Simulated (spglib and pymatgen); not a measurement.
An unreduced description of a crystal follows.

```xyz
24
Lattice="-5.2294 0.0000 0.0000 -2.6147 -4.5288 0.0000 0.0000 0.0000 17.3811" Properties=species:S:1:pos:R:3 pbc="T T T"
Rh    -2.1581    -0.9719     9.2309
Rh    -4.7727    -2.4815     0.5404
Rh    -2.1581    -2.4766    11.3780
Rh    -4.7727    -0.9769     2.6875
Rh    -2.1581    -2.4766     7.0838
Rh    -3.4697    -3.2339     2.6875
Rh    -3.4611    -0.2196     7.0838
Rh    -0.8550    -0.2196     7.0838
Rh    -7.3874    -3.9911     4.8856
Rh    -7.3874    -3.9911     0.5404
Rh    -6.0758    -3.2339    15.7744
Rh    -7.3874    -3.9911     9.2309
Rh    -3.4611    -0.2196    11.3780
Rh    -4.7727    -0.9769    15.7744
Rh    -6.0758    -3.2339     2.6875
Rh    -0.8550    -0.2196    11.3780
Rh    -3.4697    -3.2339    15.7744
Rh    -7.3874    -3.9911    13.5762
Y     -2.1581    -0.9719     4.1523
Y     -4.7727    -2.4815     5.6190
Y     -4.7727    -2.4815     9.2309
Y     -4.7727    -2.4815    12.8429
Y     -2.1581    -0.9719     0.5404
Y     -2.1581    -0.9719    14.3095
```

Q: Reduce this cell to its standard setting and name the space group.

A: Hexagonal, point group 6/mmm, Pearson symbol hP24; the primitive cell holds 24 atoms. Sites, in one of the equivalent choices of origin:

Space group P6₃/mmc (No. 194); a = 5.229 Å, b = 5.229 Å, c = 17.381 Å, α = 90.00°, β = 90.00°, γ = 120.00°

```tsv
atom	site	symmetry	x	y	z
Y	4f	3m.	0.6667	0.3333	0.0422
Y	2d	-6m2	0.6667	0.3333	0.2500
Rh	12k	.m.	0.1672	0.3344	0.1265
Rh	2c	-6m2	0.3333	0.6667	0.2500
Rh	2b	-6m2	0.0000	0.0000	0.2500
Rh	2a	-3m.	0.0000	0.0000	0.0000
```

Coordinates from mp-1191413 of the Materials Project (computed, not measured). Analysis: spglib and pymatgen, 0.01 Å.
